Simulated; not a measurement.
Input and output of a self-consistent single point for GaN (P6_3mc, 4 atoms in the cell) (unnamed code).

Method: PBE, PAW files (plane waves; the unnamed code).

```
GaN
1.0
    3.14014     0.00000     0.00000
   -1.57007     2.71944     0.00000
    0.00000     0.00000     5.11292
Ga N
2 2
Direct
  0.66667   0.33333   0.49908
  0.33333   0.66667   0.99908
  0.66667   0.33333   0.87592
  0.33333   0.66667   0.37592
```

Reference input (self-consistent single point, DFT, HSE06, plane waves, PAW files made with PBE): basis.ecutwfc = 420 eV; kpoints.mp_grid.grid = 7 7 3; hamiltonian.xc = hse06; hamiltonian.pseudopotentials = {kind: paw} (the program's default PAW files); scf.occupations.method = fixed. This run's input differs from it in these lines:

Input for the unnamed code:
```diff
@@ -16,3 +16,3 @@
 hamiltonian:
-  xc: hse06
+  xc: pbe
   pseudopotentials: { paw: { folder: ./paw }, kind: paw }
```

Output (repeated stretches shortened):

```
SCF iter   1: F=—  HF=-8337.209305 eV  |F-HF|=—  |Δ(HF+E_count)|=         —  Δρ=1.19e-1  dr2=5.49e0  ethr=3.10e-3  ⟨swp⟩=4.0  Hψ=1245  notcnv=0  defer=2
all-band conjugate gradients solve this SCF's bands
preconditioner: auto → Resta (q_TF=auto, 2.642 Å⁻¹)
SCF iter   2: F=—  HF=-8335.793506 eV  |F-HF|=—  |Δ(HF+E_count)|=    1.42e0  Δρ=4.82e-2  dr2=5.63e-1  ethr=3.10e-3  ⟨swp⟩=2.0  Hψ=826  notcnv=0  defer=8
   [... lines left out ...]
SCF iter   6: F=—  HF=-8335.693953 eV  |F-HF|=—  |Δ(HF+E_count)|=   1.38e-3  Δρ=6.64e-4  dr2=1.55e-4  ethr=5.68e-6  ⟨swp⟩=2.8  Hψ=672  notcnv=0  defer=32
SCF iter   7: F=—  HF=-8335.694091 eV  |F-HF|=—  |Δ(HF+E_count)|=   1.38e-4  Δρ=1.11e-4  dr2=6.33e-6  ethr=4.31e-7  ⟨swp⟩=2.0  Hψ=652  notcnv=0  defer=27
SCF iter   8: F=—  HF=-8335.694085 eV  |F-HF|=—  |Δ(HF+E_count)|=   5.58e-6  Δρ=1.74e-5  dr2=1.07e-7  ethr=1.76e-8  ⟨swp⟩=2.0  Hψ=640  notcnv=0
SCF iter   9: F=-8335.694086 eV  HF=-8335.694086 eV  |F-HF|=2.52e-9  |Δ(HF+E_count)|=   1.61e-7  Δρ=2.52e-6  dr2=2.80e-9  ethr=2.78e-10  ⟨swp⟩=6.1  Hψ=1726  notcnv=0
SCF 1 converged in 9 iterations: F = -8335.694086 eV  dr2 = 2.80e-9
Free energy (F): -8335.694086 eV
Internal energy: -8335.694086 eV  (E = F + TS)
E sigma→0 (E₀):  -8335.694086 eV
Fermi energy:    10.390667 eV
--- Forces (eV/Å), atoms counted from 1 ---
  atom   1  Ga    -0.00000000     0.00000000     0.01675243
  atom   2  Ga     0.00000000     0.00000000     0.01675243
  atom   3  N      0.00000000     0.00000000    -0.01675265
  atom   4  N     -0.00000000    -0.00000000    -0.01675265
--- Stress (GPa, compression-positive) ---
       15.093976       0.000000       0.000000
        0.000000      15.093976       0.000000
        0.000000       0.000000      15.127273
  P = ⅓ Tr σ = 15.1051 GPa (151.051 kbar)
  The stress holds the Pulay correction. Without it, at fixed plane waves, as pw.x and ABINIT print it: P = 14.7873 GPa
```

The run converged in 9 iterations. Against the reference run the pressure goes from 8.90 to 15.11 GPa, the largest force goes from 0.003 to 0.017 eV/Å and the gap on the mesh goes from 3.512 to 2.209 eV.

The starting cell comes from a database of computed structures (which also holds hypothetical and non-ambient phases and stackings), without a prior relaxation at this level. Its lattice was rescaled by a random factor within 2.5 % of one. With a pressure of about 15 GPa the cell is away from its equilibrium volume at this level. The unnamed code's pressure includes its estimate of the finite-basis (Pulay) stress.
